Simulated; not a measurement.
**How many bands does the GW gap of NaCaBrF2 (perovskite-derived) (P4/mmm) need?**

Aim: see how the G0W0 gap of NaCaBrF2 (perovskite-derived) (P4/mmm) on PBE moves with empty bands and screening cutoff, and what each rung costs.

Program: an electronic-structure code. Level of theory: G0W0 on PBE, plane waves, PAW. Results are calculated unless marked as measured.

## Step 1: Set-up

The structure is tetragonal, space group P4/mmm (No. 123). Conventional cell: a = 4.349 Å, b = 4.349 Å, c = 5.914 Å, α = 90.00°, β = 90.00°, γ = 90.00°. Na has 4 Br at 3.08 Å nearest. Nearest to Ca lie 4 F at 2.17 Å and 2 Br at 2.96 Å. Nearest to F lie 2 Ca at 2.17 Å. Nearest to Br lie 2 Ca at 2.96 Å and 4 Na at 3.08 Å. It derives from NaCaBr3. Farther neighbours and most contacts between anions are not listed.

Coordinates:

```cif
data_structure
_symmetry_space_group_name_H-M 'P 1'
_symmetry_Int_Tables_number 1
_cell_length_a 4.3488
_cell_length_b 4.3488
_cell_length_c 5.9136
_cell_angle_alpha 90.000
_cell_angle_beta 90.000
_cell_angle_gamma 90.000
_cell_volume 111.84
loop_
_atom_site_label
_atom_site_type_symbol
_atom_site_fract_x
_atom_site_fract_y
_atom_site_fract_z
_atom_site_occupancy
Na1 Na 0.00000 0.00000 0.00000 1
Ca2 Ca 0.50000 0.50000 0.50000 1
F3 F 0.50000 0.00000 0.50000 1
F4 F 0.00000 0.50000 0.50000 1
Br5 Br 0.50000 0.50000 0.00000 1
```

The structure was relaxed with PBE-D3(BJ). The runs that relaxed it are not among those shown. The default PAW set here is soft_2. Its files were made with PBE.

## Step 2: 84 empty bands, screening to 48 eV

G0W0 replaces the xc potential by the self-energy, built once from these orbitals. Only a window of levels is corrected, while the sums run over the empty bands that the input names.

The input, input.yaml:

```yaml
crystal:
  lattice:
    - [4.3488362816, 0.0, 0.0]
    - [0.0, 4.3488362816, 0.0]
    - [0.0, 0.0, 5.9135777544]
  atoms:
    - { symbol: Na, position: [0.0, 0.0, 0.0] }
    - { symbol: Ca, position: [0.5, 0.5, 0.5] }
    - { symbol: F, position: [0.5, 0.0, 0.5] }
    - { symbol: F, position: [0.0, 0.5, 0.5] }
    - { symbol: Br, position: [0.5, 0.5, 0.0] }
kpoints:
  mp_grid: { grid: [4, 4, 2] }
hamiltonian:
  xc: pbe
scf:
  occupations: { method: fixed }
gw:
  n_empty_bands: 84
  ecut_chi: 48
  qp_bands: [v2, c2]
  qp_kpoints: band_edges
  screening: { model: contour_deformation }
```

Command:

```console
$ dft run input.yaml --threads 4 --pin off --max-ram 17510MiB --backend cpu --events-out ev --progress --plain --runs-dir out
```

Numbers of over 12 decimals in the logs are rounded to 6 here.

Log:

```text
Engine: dft, aarch64-unknown-linux-gnu
Pseudopotentials: kind: paw
Pseudopotential: Na, paw, valence charge 9, recommended cutoff 420 eV (normal), Na.paw
Pseudopotential: Ca, paw, valence charge 10, recommended cutoff 420 eV (normal), Ca.paw
Pseudopotential: F, paw, valence charge 7, recommended cutoff 420 eV (normal), F.paw
Pseudopotential: Br, paw, valence charge 7, recommended cutoff 420 eV (normal), Br.paw
Functional definition: PBE
  parameter kappa = 0.804
  parameter beta = 0.066725
  exchange = pbe_x(kappa = kappa, mu = beta*pi^2/3)
  correlation = pbe_c(beta = beta)
Crystal: 5 atoms, lattice volume = 111.840 Å³
Basis set: ecut = 420 eV, 2195 PW (Γ)
Bands: 25, of which v1, the nominal top of the filled ones, is band 20 counted from 1 (19 counted from 0)
Symmetry: 16 space group operations
Space group: P4/mmm (ITA 123), of the structure as read, at distance tolerance 4.8e-5 Å
k-points: 12 of 32
Non-local potential: Na, projectors of the file, l = 0: 3, l = 1: 2, l = 2: 1
Non-local potential: Ca, projectors of the file, l = 0: 3, l = 1: 2, l = 2: 2
Non-local potential: F, projectors of the file, l = 0: 2, l = 1: 2, l = 2: 1
Non-local potential: Br, projectors of the file, l = 0: 2, l = 1: 2, l = 2: 2
PAW form: soft (Blöchl's): semilocal exchange-correlation on the pseudo side does not see the compensation charge
PAW one-centre angular grid: Na, 110 points (default); XC on 64 Gauss nodes
PAW one-centre angular grid: Ca, 110 points (default); XC on 64 Gauss nodes
PAW one-centre angular grid: F, 110 points (default); XC on 64 Gauss nodes
PAW one-centre angular grid: Br, 110 points (default); XC on 64 Gauss nodes
Initial density: superposition of atomic densities (neutral atoms: chi_scale 0, normalization atom), corrected by the library's trained network
Initial wavefunctions: pseudopotential atomic-orbital guess
Functional: x = pbe(κ = 0.804, μ = 0.219515), c = pbe(β = 0.066725)
SCF iter   1: F=—  HF=-7711.546266 eV  |F-HF|=—  |Δ(HF+E_count)|=         —  Δρ=5.88e-4  dr2=4.79e-4  ethr=1.77e-3  ⟨swp⟩=5.7  Hψ=1377  notcnv=0  defer=26
preconditioner: auto → Resta (q_TF=auto, 2.299 Å⁻¹)  ε∞=2.4  [insulator: Δε(μ)=4.590 eV  Ē_g=17.745 eV  n_scr=20 (ndim 8)  ℏωp=21.1 eV  f_vac=0.159  ε∞_Penn≈2.4]
SCF iter   2: F=—  HF=-7711.546565 eV  |F-HF|=—  |Δ(HF+E_count)|=   3.00e-4  Δρ=3.72e-4  dr2=1.66e-4  ethr=1.20e-6  ⟨swp⟩=3.0  Hψ=693  notcnv=0  defer=35
SCF iter   3: F=—  HF=-7711.546707 eV  |F-HF|=—  |Δ(HF+E_count)|=   1.41e-4  Δρ=3.18e-4  dr2=8.15e-5  ethr=4.14e-7  ⟨swp⟩=2.0  Hψ=492  notcnv=0  defer=35
SCF iter   4: F=—  HF=-7711.546691 eV  |F-HF|=—  |Δ(HF+E_count)|=   1.61e-5  Δρ=3.57e-5  dr2=1.64e-6  ethr=2.04e-7  ⟨swp⟩=2.1  Hψ=456  notcnv=0  defer=24
SCF iter   5: F=—  HF=-7711.546693 eV  |F-HF|=—  |Δ(HF+E_count)|=   1.82e-6  Δρ=1.34e-5  dr2=1.65e-7  ethr=4.09e-9  ⟨swp⟩=2.0  Hψ=418  notcnv=0  defer=26
SCF iter   6: F=-7711.546693 eV  HF=-7711.546693 eV  |F-HF|=9.80e-9  |Δ(HF+E_count)|=   3.95e-7  Δρ=2.84e-6  dr2=8.50e-9  ethr=2.50e-10  ⟨swp⟩=9.2  Hψ=1372  notcnv=0
SCF 1 converged in 6 iterations: F = -7711.546693 eV  dr2 = 8.50e-9
  greatest PAW one-centre occupation: 0.999 electrons in one spin orbital (limit 2), on the Na atom at site 0 (counted from 0), in its partial waves of l = 0
NSCF: frozen V_eff on 12 k-points
G₀W₀ screening: q 1/12
[... further progress lines ...]
SCF converged after 6 iterations
Free energy (F): -7711.546693 eV
Harris-Foulkes:  -7711.546693 eV  (|F-HF|=9.80e-9)
Internal energy: -7711.546693 eV  (E = F + TS)
E sigma→0 (E₀):  -7711.546693 eV
Fermi energy:    0.757023 eV
--- Per-component energies (eV) ---
  E_band       = -494.752976
  E_kinetic    = 948.629828
  E_local      = -3910.122308  (includes V_loc(G=0)·N_el)
  E_nonlocal   = 395.579241
  E_hartree    = 1426.073510
  E_xc         = -603.025298
  E_vxc        = -532.786395  (∫ρ·V_xc dr)
  E_paw        = -3769.235195  (= ΣΔE_a)
  E_vpaw       = -248.206879  (= ΣTr[D̂ρ^β])
  E_aug_tail   = 0.004091  (compensation charges beyond the density's cutoff)
  E_ewald      = -2199.450562
  E_smearing   = -0.000000  (= −TS)
  E_closure    = -0.000000  (closes the sum)
  Σ components = -7711.546693   (vs F -7711.546693, Δ=0.00e0)
--- Band table (eV; the first three rows and the last of 12) ---
  k-point 0: bands = [... 16 lower, 0.4347, 0.5565, 0.5565, 0.6997, 5.3161, 8.4369, 8.5532, 8.5532, ... 1 higher]
  k-point 1: bands = [... 16 lower, 0.4328, 0.4328, 0.4393, 0.4393, 6.1142, 8.1561, 9.3247, 9.3483, ... 1 higher]
  k-point 2: bands = [... 16 lower, 0.2429, 0.2978, 0.5831, 0.6365, 6.2666, 8.3557, 8.5858, 8.6543, ... 1 higher]
  k-point 11: bands = [... 16 lower, -0.0851, 0.4024, 0.4024, 0.7570, 6.9500, 9.3671, 9.3671, 9.8547, ... 1 higher]
--- G₀W₀: contour deformation, 5 samples at zero and on the imaginary axis and 1 off it, 32 q-points, 84 empty bands' worth ---
  eigenvalues of the whole cell's RPA ε∞ on this k-mesh (on a slab, of 1 + 4πα/V) = 2.2194, 2.2194, 2.3179; static W/v taken at q = 0 is 0.441198
  gw.qp_kpoints: band_edges: 12 of 12 stored k-points solved, in 1 pass; an edge of the gap read off the rows below is read off those points alone
    ik  band        ε_KS         Σx   Σc(E_QP)       V_xc       Z   E_QP_lin       E_QP  E_QP is
     0    19      0.5565   -21.1590     2.7941   -16.7401  0.8124    -1.1019    -1.0683  root
     0    20      0.6997   -24.8238     3.7141   -19.3302  0.8001    -1.1240    -1.0797  root
     0    21      5.3161    -4.2296    -2.7782    -7.9577  0.8689     6.2733     6.2660  root
     0    22      8.4369    -6.6081    -3.5805   -12.3979  0.8464    10.7008    10.6462  root
     1    19      0.4393   -31.4255     5.6427   -23.6300  0.7736    -1.7955    -1.7135  root
     1    20      0.4393   -31.4255     5.6427   -23.6300  0.7736    -1.7955    -1.7135  root
     1    21      6.1142    -5.4816    -2.6709    -9.2529  0.8608     7.2249     7.2145  root
     1    22      8.1561    -4.4116    -2.8900    -8.2947  0.8635     9.1588     9.1492  root
     2    19      0.5831   -21.1249     2.7795   -16.7301  0.8126    -1.0651    -1.0320  root
     2    20      0.6365   -24.6001     3.6822   -19.1338  0.8002    -1.1924    -1.1476  root
     2    21      6.2666    -4.9338    -2.8123    -8.7938  0.8633     7.3239     7.3143  root
     2    22      8.3557    -6.6391    -3.3105   -11.9295  0.8465    10.3794    10.3355  root
     3    19      0.4038   -25.3732     4.0386   -19.4312  0.7925    -1.5556    -1.4996  root
     3    20      0.4674   -19.2151     2.3566   -15.2924  0.8174    -1.1289    -1.0986  root
     3    21      7.0092    -5.5883    -2.7730    -9.5266  0.8568     8.1875     8.1745  root
     3    22      8.1733    -4.4369    -2.7996    -8.2000  0.8623     9.1457     9.1368  root
     4    19      0.5988   -24.7892     3.7491   -19.2352  0.7991    -1.2525    -1.2060  root
     4    20      0.6106   -21.0539     2.7558   -16.6941  0.8130    -1.0257    -0.9933  root
     4    21      7.6172    -4.9058    -3.1316    -9.2861  0.8573     8.8809     8.8658  root
     4    22      8.1582    -6.7495    -2.9964   -11.4138  0.8488     9.8550     9.8260  root
     5    19      0.3221   -26.4235     4.3706   -20.0799  0.7872    -1.7143    -1.6510  root
     5    20      0.5029   -19.2531     2.3560   -15.3403  0.8175    -1.0836    -1.0538  root
     5    21      8.0493    -4.2459    -2.7223    -7.8948  0.8627     8.9838     8.9759  root
     5    22      8.3413    -4.9237    -2.9127    -8.9355  0.8543     9.4527     9.4404  root
[...]
10    19      0.2486   -19.6414     2.4804   -15.5422  0.8171    -1.4031    -1.3701  root
    10    20      0.7565   -31.5628     5.6765   -23.7084  0.7724    -1.5059    -1.4214  root
    10    21      7.0664    -4.6068    -2.6926    -8.4929  0.8620     8.2731     8.2600  root
    10    22      8.5909    -7.2463    -3.8228   -13.4850  0.8418    11.0773    11.0068  root
    11    19      0.4024   -25.6752     4.1185   -19.6361  0.7913    -1.5760    -1.5183  root
    11    20      0.7570   -31.5622     5.6760   -23.7078  0.7724    -1.5059    -1.4213  root
    11    21      6.9500    -3.3626    -2.7829    -7.2642  0.8668     8.0801     8.0687  root
    11    22      9.3671    -3.4868    -2.9738    -7.4887  0.8598    10.4055    10.3952  root
```

The job ended after 8.9 s (4 threads of Arm Neoverse V1, shared host; peak memory 0.44 GiB).

The column dr2 measures how far the density is from self-consistency, as an energy; F and HF (Harris–Foulkes) agree once it is small.

Numbers from this step:

| Quantity | Value |
| --- | --- |
| bands summed | 104 |
| RPA ε∞ on this mesh (eigenvalues) | 2.219, 2.219, 2.318 |
| plane waves in the screening matrix | 91 |
| q-points in the mesh | 32 |
| G0W0 gap on the mesh | 7.259 eV |
| k of the valence top | 0, -0.5, 0 |
| k of the conduction bottom | 0, 0, 0 |
| starting gap on the mesh | 4.559 eV |
| Z at the valence top | 0.8130 |
| Z at the conduction bottom | 0.8689 |
| least direct G0W0 gap on the computed points | 7.334 eV |

The gap on the mesh goes from 4.56 eV to 7.26 eV, a correction of +2.70 eV, though a band edge has moved to another state.

## Step 3: 333 empty bands, screening to 120 eV

Another rung: the empty bands reach about as high as the screening cutoff, so the two stay in balance.

input.yaml, as its differences from that of step 2:

```diff
@@ -18,4 +18,4 @@
 gw:
-  n_empty_bands: 84
-  ecut_chi: 48
+  n_empty_bands: 333
+  ecut_chi: 120.0
   qp_bands: [v2, c2]
```

Log:

```text
[...]
Crystal: 5 atoms, lattice volume = 111.840 Å³
Basis set: ecut = 420 eV, 2195 PW (Γ)
Bands: 25, of which v1, the nominal top of the filled ones, is band 20 counted from 1 (19 counted from 0)
[... 1 set-up line left out ...]
[...]
k-points: 12 of 32
[...]
SCF iter   1: F=—  HF=-7711.546266 eV  |F-HF|=—  |Δ(HF+E_count)|=         —  Δρ=5.88e-4  dr2=4.79e-4  ethr=1.77e-3  ⟨swp⟩=5.7  Hψ=1377  notcnv=0  defer=26
[...]
SCF iter   6: F=-7711.546693 eV  HF=-7711.546693 eV  |F-HF|=9.80e-9  |Δ(HF+E_count)|=   3.95e-7  Δρ=2.84e-6  dr2=8.50e-9  ethr=2.50e-10  ⟨swp⟩=9.2  Hψ=1372  notcnv=0
SCF 1 converged in 6 iterations: F = -7711.546693 eV  dr2 = 8.50e-9
[...]
NSCF: frozen V_eff on 12 k-points
G₀W₀ screening: q 1/12
[... further progress lines ...]
SCF converged after 6 iterations
Free energy (F): -7711.546693 eV
[...]
Internal energy: -7711.546693 eV  (E = F + TS)
E sigma→0 (E₀):  -7711.546693 eV
Fermi energy:    0.757023 eV
[...]
--- Band table (eV; the first three rows and the last of 12) ---
  k-point 0: bands = [... 16 lower, 0.4347, 0.5565, 0.5565, 0.6997, 5.3161, 8.4369, 8.5532, 8.5532, ... 1 higher]
  k-point 1: bands = [... 16 lower, 0.4328, 0.4328, 0.4393, 0.4393, 6.1142, 8.1561, 9.3247, 9.3483, ... 1 higher]
  k-point 2: bands = [... 16 lower, 0.2429, 0.2978, 0.5831, 0.6365, 6.2666, 8.3557, 8.5858, 8.6543, ... 1 higher]
  k-point 11: bands = [... 16 lower, -0.0851, 0.4024, 0.4024, 0.7570, 6.9500, 9.3671, 9.3671, 9.8547, ... 1 higher]
[...]
bands read: the sum over 353 bands ends inside a degenerate multiplet in 2 slots, whose members it reads at an even weight; the widest, k=1: bands 353 to 354 (counted from 1) at 1/2 each
[...]
0    19      0.5565   -21.1590     2.4504   -16.7401  0.8045    -1.4633    -1.4120  root
     0    20      0.6997   -24.8238     3.5414   -19.3302  0.7899    -1.3063    -1.2524  root
     0    21      5.3161    -4.2296    -2.8761    -7.9577  0.8684     6.1737     6.1681  root
     0    22      8.4369    -6.6081    -3.8897   -12.3979  0.8433    10.3755    10.3370  root
     1    19      0.4393   -31.4255     5.7818   -23.6300  0.7632    -1.6428    -1.5744  root
     1    20      0.4393   -31.4255     5.7818   -23.6300  0.7632    -1.6428    -1.5744  root
     1    21      6.1142    -5.4816    -2.7677    -9.2529  0.8592     7.1261     7.1177  root
     1    22      8.1561    -4.4116    -3.0168    -8.2947  0.8621     9.0294     9.0224  root
[...]
11    19      0.4024   -25.6752     4.0497   -19.6361  0.7807    -1.6495    -1.5871  root
    11    20      0.7570   -31.5622     5.8575   -23.7078  0.7606    -1.3077    -1.2398  root
    11    21      6.9500    -3.3626    -2.9212    -7.2642  0.8666     7.9389     7.9304  root
    11    22      9.3671    -3.4868    -3.1371    -7.4887  0.8588    10.2391    10.2320  root
```

The job ended after 64 s (4 threads; peak memory 1.2 GiB).

Numbers from this step:

| Property | Result |
| --- | --- |
| bands summed | 353 |
| RPA ε∞ on this mesh (eigenvalues) | 2.218, 2.218, 2.312 |
| plane waves in the screening matrix | 335 |
| q-points in the mesh | 32 |
| G0W0 gap on the mesh | 7.408 eV |
| k of the valence top | -0.5, -0.5, -0.5 |
| k of the conduction bottom | 0, 0, 0 |
| starting gap on the mesh | 4.559 eV |
| Z at the valence top | 0.7606 |
| Z at the conduction bottom | 0.8684 |
| least direct G0W0 gap on the computed points | 7.420 eV |

Against the run with 4×4×2 mesh, 84 empty bands, screening to 48 eV, the gap moves by +0.15 eV.

## Step 4: Side by side

Times are wall times on 4 threads of Arm Neoverse V1, shared host, good to a factor of about two.

| mesh | files | frequency | bands summed | cutoff (eV) | start (eV) | G0W0 (eV) | time | host memory (GiB) |
| --- | --- | --- | --- | --- | --- | --- | --- | --- |
| 4×4×2 | default PAW | contour deformation | 104 | 48 | 4.559 | 7.259 | 8.9 s | 0.44 |
| 4×4×2 | default PAW | contour deformation | 353 | 120 | 4.559 | 7.408 | 64 s | 1.2 |

How the two edges are built up, in eV (the quasiparticle level is the starting level plus Σx plus Σc less Vxc):

| run | edge | start | Σx | Σc | Vxc | Z | QP |
| --- | --- | --- | --- | --- | --- | --- | --- |
| 104 bands | valence top | 0.61 | -21.05 | 2.76 | -16.69 | 0.81 | -0.99 |
| 104 bands | conduction bottom | 5.32 | -4.23 | -2.78 | -7.96 | 0.87 | 6.27 |
| 353 bands | valence top | 0.76 | -31.56 | 5.86 | -23.71 | 0.76 | -1.24 |
| 353 bands | conduction bottom | 5.32 | -4.23 | -2.88 | -7.96 | 0.87 | 6.17 |

 Where G0W0 reorders the edges (104 bands), the two states listed lie further apart at the start than the starting gap.

## Step 5: Summary of results

```
104 bands, 48 eV  : 7.259 eV
353 bands, 120 eV : 7.408 eV
mesh and start    : 4×4×2, PBE
```

From 104 to 353 bands the gap moves by +0.15 eV while the time grows 7.2-fold. The states at the edges change along the series or lie close to crossing, so no limit is drawn from it. The 4×4×2 mesh is coarse for this cell (its supercell is 12 Å along the shortest edge). The RPA ε∞ on it, from the PBE start, is 2.22 and 2.31; such meshes misread the long-range screening, most where the gap is narrow. The many-body steps are scalar-relativistic: spin-orbit coupling is not in them.

[Paths, hosts, dates, memory and timing lines, banners, echoed tables and standing remarks are left out of the program output.]

[Logs are printed without paths, hosts, clocks, repeated set-up lines and the standing remarks that a program may print on its own settings, such as how far it seeks lower states.]

[Runs of the session that timed out or met a known fault of the program may be left out.]

[Cells called generated may have been cut or substituted from an entry of the Crystallography Open Database or the Materials Project.]

[Hosts, paths, dates, database ids (printed as entryN), source tags and the programs' standing remarks are cut or masked in the printed files.]
